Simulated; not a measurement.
**Contact resistance of BP/GaN against doping**

Aim: the conductance of BP/GaN at 300 K as the leads are doped. The lead is BP zinc blende(111) and the layer set into it GaN zinc blende(111), on a common net of side 3.217 Å (+0.0 % and +0.0 % against typed lattice constants near PBE's). Layer spacings come from each crystal relaxed along the normal on that net, and the joins take bond lengths estimated from both crystals. The first steps treat the bulk crystals alone.

Calculated with an electronic-structure code; PBE DFT, plane waves, PAW files, in the first sound run; inputs show where later runs differ.

## 1. Starting point

It takes space group F-43m (No. 216, cubic). The conventional cell has a = 4.550 Å, b = 4.550 Å, c = 4.550 Å, α = 90.00°, β = 90.00°, γ = 90.00°. Nearest to B lie 4 P at 1.97 Å. Nearest to P lie 4 B at 1.97 Å. Farther neighbours are not listed.

Coordinates:

```cif
data_structure
_symmetry_space_group_name_H-M 'P 1'
_symmetry_Int_Tables_number 1
_cell_length_a 3.2170
_cell_length_b 3.2170
_cell_length_c 7.8814
_cell_angle_alpha 90.000
_cell_angle_beta 90.000
_cell_angle_gamma 120.000
_cell_volume 70.64
loop_
_atom_site_label
_atom_site_type_symbol
_atom_site_fract_x
_atom_site_fract_y
_atom_site_fract_z
_atom_site_occupancy
B1 B 0.00000 0.00000 0.00000 1
P2 P 0.00000 0.00000 0.25000 1
B3 B 0.33333 0.66667 0.33333 1
P4 P 0.33333 0.66667 0.58333 1
B5 B 0.66667 0.33333 0.66667 1
P6 P 0.66667 0.33333 0.91667 1
```

## 2. Relaxing along the normal, crystal BP zinc blende(111)

The crystal is held to the common net and relaxed along the normal.

input.yaml

```yaml
crystal:
  lattice:
    - [3.217, 0.0, 0.0]
    - [-1.6085, 2.786003724, 0.0]
    - [0.0, 0.0, 7.8814070448]
  atoms:
    - { symbol: B, position: [0.0, 0.0, 0.0] }
    - { symbol: P, position: [0.0, 0.0, 0.25] }
    - { symbol: B, position: [0.3333333333, 0.6666666667, 0.3333333333] }
    - { symbol: P, position: [0.3333333333, 0.6666666667, 0.5833333333] }
    - { symbol: B, position: [0.6666666667, 0.3333333333, 0.6666666667] }
    - { symbol: P, position: [0.6666666667, 0.3333333333, 0.9166666667] }
kpoints:
  mp_grid: { grid: [8, 8, 4] }
scf:
  occupations: { method: fixed }
  max_iter: 120
hamiltonian:
  xc: pbe
output: {}
relax:
  f_tol: 0.01
  max_steps: 40
  cell: { fix: [a, b, angles] }
```

Started as:

```
dft run input.yaml --threads 4 --pin off --max-ram 16384MiB --backend cpu --events-out ev --progress --plain --runs-dir out
```

Numbers of over 12 decimals in the logs are rounded to 6 here.

What it wrote:

```text
Engine: dft, aarch64-unknown-linux-gnu
Pseudopotentials: kind: paw
Pseudopotential: B, paw, valence charge 3, recommended cutoff 420 eV (normal), B.paw
Pseudopotential: P, paw, valence charge 5, recommended cutoff 420 eV (normal), P.paw
Functional definition: PBE
  parameter kappa = 0.804
  parameter beta = 0.066725
  exchange = pbe_x(kappa = kappa, mu = beta*pi^2/3)
  correlation = pbe_c(beta = beta)
Crystal: 6 atoms, lattice volume = 70.638 Å³
Basis set: ecut = 420 eV, 1395 PW (Γ), exchange–correlation on 48×48×108 points (8 copies of the dense FFT grid, shifted against one another)
Bands: 18, of which v1, the nominal top of the filled ones, is band 12 counted from 1 (11 counted from 0)
Symmetry: 18 space group operations
Space group: R3m (ITA 160), of the structure as read, at distance tolerance 4.1e-5 Å
k-points: 35 of 256 (time reversal used)
Non-local potential: B, projectors of the file, l = 0: 2, l = 1: 2, l = 2: 1
Non-local potential: P, projectors of the file, l = 0: 2, l = 1: 2, l = 2: 2
PAW form: soft (Blöchl's): semilocal exchange-correlation on the pseudo side does not see the compensation charge
PAW one-centre angular grid: B, 110 points (default); XC on 64 Gauss nodes
PAW one-centre angular grid: P, 110 points (default); XC on 64 Gauss nodes
Initial density: superposition of atomic densities (neutral atoms: chi_scale 0, normalization atom), corrected by the library's trained network
Initial wavefunctions: pseudopotential atomic-orbital guess
Functional: x = pbe(κ = 0.804, μ = 0.219515), c = pbe(β = 0.066725)
SCF iter   1: F=—  HF=-2737.337833 eV  |F-HF|=—  |Δ(HF+E_count)|=         —  Δρ=1.31e-3  dr2=8.79e-4  ethr=1.77e-3  ⟨swp⟩=5.1  Hψ=3212  notcnv=0  defer=104
preconditioner: auto → none  [insulator: Δε(μ)=1.279 eV  Ē_g=10.744 eV  n_scr=10 (ndim 8)  ℏωp=21.6 eV  f_vac=0.000  ε∞_Penn≈5.1]
SCF iter   2: F=—  HF=-2737.338547 eV  |F-HF|=—  |Δ(HF+E_count)|=   7.13e-4  Δρ=5.88e-4  dr2=1.46e-4  ethr=3.66e-6  ⟨swp⟩=2.2  Hψ=1400  notcnv=0  defer=135
SCF iter   3: F=—  HF=-2737.338581 eV  |F-HF|=—  |Δ(HF+E_count)|=   3.42e-5  Δρ=2.96e-4  dr2=1.52e-5  ethr=6.07e-7  ⟨swp⟩=2.8  Hψ=1014  notcnv=0  defer=85
automatic band count: iteration 3 solves 17 bands in place of 18: the levels show a gap, and the empty bands left out lie too high to hold charge; the band table lists the bands solved (type scf.n_extra_bands for more)
SCF iter   4: F=—  HF=-2737.338630 eV  |F-HF|=—  |Δ(HF+E_count)|=   4.88e-5  Δρ=4.53e-5  dr2=1.22e-6  ethr=6.32e-8  ⟨swp⟩=2.0  Hψ=988  notcnv=0  defer=83
iter 5 did not close the SCF: its close was put off for the readings that it lacked (scf_convergence_deferred on its scf_iter line)
SCF iter   5: F=-2737.338630 eV  HF=-2737.338630 eV  |F-HF|=6.21e-9  |Δ(HF+E_count)|=   3.03e-7  Δρ=2.92e-6  dr2=2.07e-9  ethr=5.09e-9  ⟨swp⟩=2.0  Hψ=982  notcnv=0  defer=85
SCF iter   6: F=-2737.338630 eV  HF=-2737.338630 eV  |F-HF|=4.37e-11  |Δ(HF+E_count)|=   7.01e-9  Δρ=9.09e-7  dr2=4.79e-10  ethr=8.64e-12  ⟨swp⟩=1.2  Hψ=1741  notcnv=0
SCF 1 converged in 6 iterations: F = -2737.338630 eV  dr2 = 4.79e-10
  greatest PAW one-centre occupation: 0.774 electrons in one spin orbital (limit 2), on the P atom at site 5 (counted from 0), in its partial waves of l = 0
relax step   1: F+E_penalty+E_count = -2737.33862986 eV  Δ(F+E_penalty+E_count) = +0.000e0 eV  max|allowed force component| = 1.812e-4 eV/Å  Δτ_max = 0.0000 Å  P = -0.139 GPa  Ω = 70.638 Å³  fix = [a, b, alpha, beta, gamma]  reactions: a -0.095, b -0.095 GPa  (6 SCF iters, dr2 threshold 1.00e-7 eV, accepted)
Crystal: 6 atoms, lattice volume = 70.603 Å³
Initial density: handed on by an earlier stage of this run
Initial wavefunctions: those handed on with the density
iter 1 solved again at ethr=3.20e-8 eV; its pass at ethr=3.10e-3 eV (dr2=7.68e-6 eV) is discarded
SCF iter   1: F=—  HF=-2737.338687 eV  |F-HF|=—  |Δ(HF+E_count)|=         —  Δρ=9.86e-5  dr2=8.32e-6  ethr=3.20e-8  ⟨swp⟩=2.5  Hψ=2814  notcnv=0  defer=17
automatic band count: iteration 1 solves 15 bands in place of 18: the levels show a gap, and the empty bands left out lie too high to hold charge; the band table lists the bands solved (type scf.n_extra_bands for more)
preconditioner: auto → none  [insulator: Δε(μ)=1.278 eV  Ē_g=9.780 eV  n_scr=10 (ndim 8)  ℏωp=21.6 eV  f_vac=0.000  ε∞_Penn≈5.9]
SCF iter   2: F=—  HF=-2737.338684 eV  |F-HF|=—  |Δ(HF+E_count)|=   3.58e-6  Δρ=2.83e-5  dr2=4.90e-7  ethr=3.20e-8  ⟨swp⟩=2.0  Hψ=881  notcnv=0  defer=18
SCF iter   3: F=-2737.338684 eV  HF=-2737.338684 eV  |F-HF|=2.81e-9  |Δ(HF+E_count)|=   7.65e-8  Δρ=1.07e-5  dr2=5.31e-8  ethr=5.37e-10  ⟨swp⟩=4.7  Hψ=1966  notcnv=0
SCF 2 converged in 3 iterations: F = -2737.338684 eV  dr2 = 5.31e-8
relax step   2: F+E_penalty+E_count = -2737.33868383 eV  Δ(F+E_penalty+E_count) = -5.397e-5 eV  max|allowed force component| = 5.232e-3 eV/Å  Δτ_max = 0.0002 Å  P = -0.059 GPa  Ω = 70.603 Å³  energy of the carried Pulay correction = +2.875e-5 eV  fix = [a, b, alpha, beta, gamma]  reactions: a -0.069, b -0.069 GPa  (3 SCF iters, dr2 threshold 1.29e-7 eV, accepted)
Initial wavefunctions: pseudopotential atomic-orbital guess (no wavefunctions were taken with the density)
iter 1 solved again at ethr=2.53e-7 eV; its pass at ethr=3.10e-3 eV (dr2=6.07e-5 eV) is discarded
SCF iter   1: F=—  HF=-2737.338669 eV  |F-HF|=—  |Δ(HF+E_count)|=         —  Δρ=1.08e-5  dr2=5.41e-8  ethr=2.53e-7  ⟨swp⟩=3.1  Hψ=4937  notcnv=0  defer=136
eigensolver tolerance schedule: the retry pair's looser diagonalisation over-reported the residual by 1121.05 of it (diagonalisation noise at 0.10 of the residual, at the tolerance the schedule requests for it); recorded, not acted on — ethr = c·dr2/N_el stays at c = 1.0e-1
preconditioner: auto → none  [insulator: Δε(μ)=1.277 eV  Ē_g=10.748 eV  n_scr=10 (ndim 8)  ℏωp=21.6 eV  f_vac=0.000  ε∞_Penn≈5.1]
SCF iter   2: F=—  HF=-2737.338668 eV  |F-HF|=—  |Δ(HF+E_count)|=   1.37e-6  Δρ=5.22e-6  dr2=9.89e-9  ethr=2.25e-10  ⟨swp⟩=2.2  Hψ=1002  notcnv=0  defer=117
SCF iter   3: F=—  HF=-2737.338668 eV  |F-HF|=—  |Δ(HF+E_count)|=   4.92e-9  Δρ=1.51e-6  dr2=1.59e-9  ethr=4.12e-11  ⟨swp⟩=2.3  Hψ=967  notcnv=0  defer=117
SCF iter   4: F=-2737.338668 eV  HF=-2737.338668 eV  |F-HF|=3.37e-11  |Δ(HF+E_count)|=  1.58e-10  Δρ=3.11e-7  dr2=3.04e-11  ethr=1.00e-12  ⟨swp⟩=3.9  Hψ=2602  notcnv=0
SCF 3 converged in 4 iterations: F = -2737.338668 eV  dr2 = 3.04e-11
relax step   3: F+E_penalty+E_count = -2737.33866765 eV  Δ(F+E_penalty+E_count) = +1.618e-5 eV  max|allowed force component| = 5.207e-3 eV/Å  Δτ_max = 0.0000 Å  P = -0.059 GPa  Ω = 70.603 Å³  fix = [a, b, alpha, beta, gamma]  reactions: a -0.069, b -0.069 GPa  stress off target by 3.91e-2 GPa on what of the cell is left free  SCF on the basis re-selected at this cell (its energy is not comparable with the rows above)  (4 SCF iters)
basis re-selected at this cell: Δ(F+E_penalty+E_count) = +1.618e-5 eV, ΔP = -0.000 GPa vs the last step (what re-selecting the basis moved, of the pressure what is left beyond the Pulay correction that the steps carried, after the strain that the cell walked since its last selection, with what the two solves' SCF thresholds leave and, on support functions, any second-order correction that the steps lacked; it is no m [...]
SCF converged after 4 iterations
Free energy (F): -2737.338668 eV
Harris-Foulkes:  -2737.338668 eV  (|F-HF|=3.37e-11)
Internal energy: -2737.338668 eV  (E = F + TS)
E sigma→0 (E₀):  -2737.338668 eV
Fermi energy:    9.170265 eV
--- Per-component energies (eV) ---
  E_band       = 64.848856
  E_kinetic    = 364.020634
  E_local      = -205.289629  (includes V_loc(G=0)·N_el)
  E_nonlocal   = 134.933844
  E_hartree    = 51.439828
  E_xc         = -284.213637
  E_vxc        = -301.120507  (∫ρ·V_xc dr)
  E_paw        = -1943.833520  (= ΣΔE_a)
  E_vpaw       = -30.575153  (= ΣTr[D̂ρ^β])
  E_aug_tail   = 0.000001  (compensation charges beyond the density's cutoff)
  E_ewald      = -854.396190
  E_smearing   = -0.000000  (= −TS)
  E_closure    = 0.000000  (closes the sum)
  Σ components = -2737.338668   (vs F -2737.338668, Δ=0.00e0)
--- Forces (eV/Å), atoms counted from 1 ---
  atom   1  B      0.00000000    -0.00000000     0.00520603
  atom   2  P     -0.00000000    -0.00000000    -0.00520698
  atom   3  B      0.00000000    -0.00000000     0.00520603
  atom   4  P     -0.00000000     0.00000000    -0.00520698
  atom   5  B      0.00000000    -0.00000000     0.00520603
  atom   6  P      0.00000000    -0.00000000    -0.00520698
  max |Σ_I F_I| component: 2.85e-6 eV/Å
--- Stress (GPa, compression-positive) ---
       -0.068621      -0.000000       0.000000
       -0.000000      -0.068621      -0.000000
        0.000000       0.000000      -0.039060
  P = ⅓ Tr σ = -0.0588 GPa (-0.588 kbar)
--- Relaxed structure (2 steps of the walk, 2 accepted, 1 SCFs on fresh bases) ---
  F+E_penalty+E_count = -2737.33866765 eV   max|allowed force component| = 5.207e-3 eV/Å   (the final SCF, on the basis selected at the relaxed cell)
  cell:  # Å, volume = 70.6025 Å³
    - [3.217000, 0, 0]
    - [-1.608500, 2.786004, 0]
    - [0, 0, 7.877484]
  atoms:
    - { symbol: B, position: [0, 0, -3.057721446013639e-5] }
    - { symbol: P, position: [0, 0, 0.250031] }
    - { symbol: B, position: [0.333333, 0.666667, 0.333303] }
    - { symbol: P, position: [0.333333, 0.666667, 0.583364] }
    - { symbol: B, position: [0.666667, 0.333333, 0.666636] }
    - { symbol: P, position: [0.666667, 0.333333, 0.916697] }
```

Elapsed: 3.2 s, on 4 threads of Arm Neoverse V1, shared host; peak memory 0.4 GiB; 10 s of CPU time.

Little changed from the start: no atom moved by 0.005 Å and no cell edge by 0.1 %.

This step gave:

| Property | Result |
| --- | --- |
| free energy | -2737.3387 eV |
| Fermi energy | 9.170 eV |
| pressure | -0.05877 GPa |

## 3. Band edges, crystal BP zinc blende(111)

The band edges of this cell are searched, off the mesh as well.

input.yaml

```yaml
crystal:
  lattice:
    - [3.217, 0.0, 0.0]
    - [-1.6085, 2.786003724, 0.0]
    - [0.0, 0.0, 7.877483508]
  atoms:
    - { symbol: B, position: [0.0, 0.0, -3.05772e-05] }
    - { symbol: P, position: [0.0, 0.0, 0.2500305772] }
    - { symbol: B, position: [0.3333333333, 0.6666666667, 0.3333027561] }
    - { symbol: P, position: [0.3333333333, 0.6666666667, 0.5833639105] }
    - { symbol: B, position: [0.6666666667, 0.3333333333, 0.6666360895] }
    - { symbol: P, position: [0.6666666667, 0.3333333333, 0.9166972439] }
kpoints:
  mp_grid: { grid: [12, 12, 4] }
  band_path: { path: [VBM, CBM], npoints: 24 }
scf:
  occupations: { method: fixed }
  max_iter: 120
hamiltonian:
  xc: pbe
output:
  eigenvalues: true
checkpoint:
  write: BP.run
  compress: false
  write_wavefunctions: false
```

What it wrote:

```text
[...]
Crystal: 6 atoms, lattice volume = 70.603 Å³
Basis set: ecut = 420 eV, 1395 PW (Γ)
Bands: 18, of which v1, the nominal top of the filled ones, is band 12 counted from 1 (11 counted from 0)
Symmetry: 18 space group operations
[...]
k-points: 69 of 576 (time reversal used)
[...]
SCF iter   1: F=—  HF=-2737.341081 eV  |F-HF|=—  |Δ(HF+E_count)|=         —  Δρ=1.34e-3  dr2=9.29e-4  ethr=1.77e-3  ⟨swp⟩=5.0  Hψ=6338  notcnv=0  defer=193
[...]
SCF iter   6: F=-2737.341887 eV  HF=-2737.341887 eV  |F-HF|=2.41e-10  |Δ(HF+E_count)|=   6.66e-9  Δρ=7.54e-7  dr2=2.74e-10  ethr=1.31e-11  ⟨swp⟩=8.3  Hψ=7094  notcnv=0
SCF 1 converged in 6 iterations: F = -2737.341887 eV  dr2 = 2.74e-10
[...]
NSCF: frozen V_eff on 34 k-points
[...]
SCF converged after 6 iterations
Free energy (F): -2737.341887 eV
[...]
Internal energy: -2737.341887 eV  (E = F + TS)
E sigma→0 (E₀):  -2737.341887 eV
Fermi energy:    9.169719 eV
[...]
--- Band table (eV; the first three rows and the last of 69) ---
  k-point 0: bands = [... 8 lower, 7.7029, 9.1625, 9.1625, 9.1697, 12.5575, 12.5575, 12.5597, 13.0145, ... 2 higher]
  k-point 1: bands = [... 8 lower, 8.0527, 8.2142, 8.9505, 8.9505, 12.8502, 12.8502, 12.9032, 12.9258, ... 2 higher]
  k-point 2: bands = [... 8 lower, 8.5024, 8.5024, 8.5024, 8.5024, 12.8936, 13.1539, 13.1539, 13.4542, ... 2 higher]
  k-point 68: bands = [... 8 lower, 3.7002, 5.2235, 5.2235, 5.2235, 13.6748, 13.6748, 13.6748, 14.8404, ... 2 higher]
```

The job ended after 6.9 s (4 threads; peak memory 0.4 GiB).

The column dr2 measures how far the density is from self-consistency, as an energy; F and HF (Harris–Foulkes) agree once it is small.

Numbers from this step:

```
free energy         : -2737.3419 eV
gap on the k-mesh   : 1.295 eV
gap on path         : 1.245 eV, by band count; negative where bands overlap
edge places on path : 0, 0.9386 1/A along the path
```

Electronic bands along the path, in eV, zero at the Fermi level (highest filled level under fixed occupations); v1 is the highest filled band, c1 the lowest empty one:

```csv
point,v4,v3,v2,v1,c1,c2,c3,c4
VBM,-1.47,-0.01,-0.01,0.00,3.39,3.39,3.39,3.84
halfway,-2.88,-1.92,-1.09,-0.73,2.63,3.87,3.91,4.38
CBM,-3.91,-2.93,-2.01,-1.97,1.24,2.24,2.79,3.88
```

The searched edges give 1.24 eV, under the 1.29 eV of the mesh, which misses an edge.

## 4. Relaxing along the normal, crystal GaN zinc blende(111)

System of this step: GaN. It takes space group F-43m (No. 216, cubic). Conventional cell: a = 4.550 Å, b = 4.550 Å, c = 4.550 Å, α = 90.00°, β = 90.00°, γ = 90.00°. Ga has 4 N at 1.97 Å nearest. N has 4 Ga at 1.97 Å nearest. Farther neighbours and most contacts between anions are not listed.

The crystal is held to the common net and relaxed along the normal.

input.yaml

```yaml
crystal:
  lattice:
    - [3.217, 0.0, 0.0]
    - [-1.6085, 2.786003724, 0.0]
    - [0.0, 0.0, 7.8814070448]
  atoms:
    - { symbol: Ga, position: [0.0, 0.0, 0.0] }
    - { symbol: "N", position: [0.0, 0.0, 0.25] }
    - { symbol: Ga, position: [0.3333333333, 0.6666666667, 0.3333333333] }
    - { symbol: "N", position: [0.3333333333, 0.6666666667, 0.5833333333] }
    - { symbol: Ga, position: [0.6666666667, 0.3333333333, 0.6666666667] }
    - { symbol: "N", position: [0.6666666667, 0.3333333333, 0.9166666667] }
kpoints:
  mp_grid: { grid: [8, 8, 4] }
scf:
  occupations: { method: fixed }
  max_iter: 120
hamiltonian:
  xc: pbe
output: {}
relax:
  f_tol: 0.01
  max_steps: 40
  cell: { fix: [a, b, angles] }
```

What it wrote:

```text
[...]
Crystal: 6 atoms, lattice volume = 70.638 Å³
Basis set: ecut = 420 eV, 1395 PW (Γ), exchange–correlation on 48×48×108 points (8 copies of the dense FFT grid, shifted against one another)
Bands: 33, of which v1, the nominal top of the filled ones, is band 27 counted from 1 (26 counted from 0)
Symmetry: 18 space group operations
[...]
k-points: 35 of 256 (time reversal used)
[...]
SCF iter   1: F=—  HF=-12503.722164 eV  |F-HF|=—  |Δ(HF+E_count)|=         —  Δρ=6.66e-4  dr2=1.47e-4  ethr=1.77e-3  ⟨swp⟩=4.8  Hψ=3728  notcnv=0  defer=116
[...]
SCF iter   6: F=-12503.723037 eV  HF=-12503.723037 eV  |F-HF|=4.68e-9  |Δ(HF+E_count)|=   1.65e-7  Δρ=4.68e-6  dr2=1.50e-8  ethr=1.85e-10  ⟨swp⟩=4.0  Hψ=3755  notcnv=0
SCF 1 converged in 6 iterations: F = -12503.723037 eV  dr2 = 1.50e-8
[...]
relax step   1: F+E_penalty+E_count = -12503.72303710 eV  Δ(F+E_penalty+E_count) = +0.000e0 eV  max|allowed force component| = 1.246e-3 eV/Å  Δτ_max = 0.0000 Å  P = -0.148 GPa  Ω = 70.638 Å³  fix = [a, b, alpha, beta, gamma]  reactions: a -0.125, b -0.125 GPa  (6 SCF iters, dr2 threshold 1.00e-7 eV, accepted)
Crystal: 6 atoms, lattice volume = 70.609 Å³
[...]
SCF iter   4: F=-12503.723147 eV  HF=-12503.723147 eV  |F-HF|=5.71e-10  |Δ(HF+E_count)|=   8.09e-9  Δρ=2.73e-6  dr2=4.62e-9  ethr=1.74e-10  ⟨swp⟩=4.0  Hψ=3651  notcnv=0
SCF 2 converged in 4 iterations: F = -12503.723147 eV  dr2 = 4.62e-9
relax step   2: F+E_penalty+E_count = -12503.72314721 eV  Δ(F+E_penalty+E_count) = -1.101e-4 eV  max|allowed force component| = 2.046e-3 eV/Å  Δτ_max = 0.0002 Å  P = -0.076 GPa  Ω = 70.609 Å³  energy of the carried Pulay correction = +9.036e-5 eV  fix = [a, b, alpha, beta, gamma]  reactions: a -0.091, b -0.091 GPa  (4 SCF iters, dr2 threshold 9.37e-8 eV, accepted)
[...]
SCF iter   4: F=-12503.723087 eV  HF=-12503.723087 eV  |F-HF|=1.46e-11  |Δ(HF+E_count)|=  9.06e-10  Δρ=2.78e-7  dr2=2.74e-11  ethr=1.00e-12  ⟨swp⟩=2.9  Hψ=4480  notcnv=0
SCF 3 converged in 4 iterations: F = -12503.723087 eV  dr2 = 2.74e-11
relax step   3: F+E_penalty+E_count = -12503.72308727 eV  Δ(F+E_penalty+E_count) = +5.995e-5 eV  max|allowed force component| = 2.029e-3 eV/Å  Δτ_max = 0.0000 Å  P = -0.078 GPa  Ω = 70.609 Å³  fix = [a, b, alpha, beta, gamma]  reactions: a -0.092, b -0.092 GPa  stress off target by 4.87e-2 GPa on what of the cell is left free  SCF on the basis re-selected at this cell (its energy is not comparable with the rows above)  (4 SCF iters)
[...]
SCF converged after 4 iterations
Free energy (F): -12503.723087 eV
[...]
Internal energy: -12503.723087 eV  (E = F + TS)
E sigma→0 (E₀):  -12503.723087 eV
Fermi energy:    9.233075 eV
[...]
--- Forces (eV/Å), atoms counted from 1 ---
  atom   1  Ga    -0.00000000    -0.00000000     0.00202834
  atom   2  N      0.00000000     0.00000000    -0.00202870
  atom   3  Ga     0.00000000    -0.00000000     0.00202834
  atom   4  N      0.00000000     0.00000000    -0.00202870
  atom   5  Ga     0.00000000    -0.00000000     0.00202834
  atom   6  N     -0.00000000     0.00000000    -0.00202870
  max |Σ_I F_I| component: 1.07e-6 eV/Å
--- Stress (GPa, compression-positive) ---
       -0.092186      -0.000000      -0.000000
       -0.000000      -0.092186      -0.000000
       -0.000000      -0.000000      -0.048671
  P = ⅓ Tr σ = -0.0777 GPa (-0.777 kbar)
--- Relaxed structure (2 steps of the walk, 2 accepted, 1 SCFs on fresh bases) ---
[...]
cell:  # Å, volume = 70.6088 Å³
    - [3.217000, 0, 0]
    - [-1.608500, 2.786004, 0]
    - [0, 0, 7.878188]
  atoms:
    - { symbol: Ga, position: [0, 0, -2.320062081716636e-5] }
    - { symbol: N, position: [0, 0, 0.250023] }
    - { symbol: Ga, position: [0.333333, 0.666667, 0.333310] }
    - { symbol: N, position: [0.333333, 0.666667, 0.583357] }
    - { symbol: Ga, position: [0.666667, 0.333333, 0.666643] }
    - { symbol: N, position: [0.666667, 0.333333, 0.916690] }
```

Elapsed: 4.8 s, on 4 threads; peak memory 0.37 GiB; 17 s of CPU time.

Little changed from the start: no atom moved by 0.005 Å and no cell edge by 0.1 %.

Numbers from this step:

```
free energy  : -12503.7231 eV
Fermi energy : 9.233 eV
pressure     : -0.07768 GPa
```

[end of part 1 of 3]

[Logs are printed without paths, hosts, clocks, repeated set-up lines and the standing remarks that a program may print on its own settings, such as how far it seeks lower states.]

[Hosts, paths, dates, database ids (printed as entryN), source tags and the programs' standing remarks are cut or masked in the printed files.]
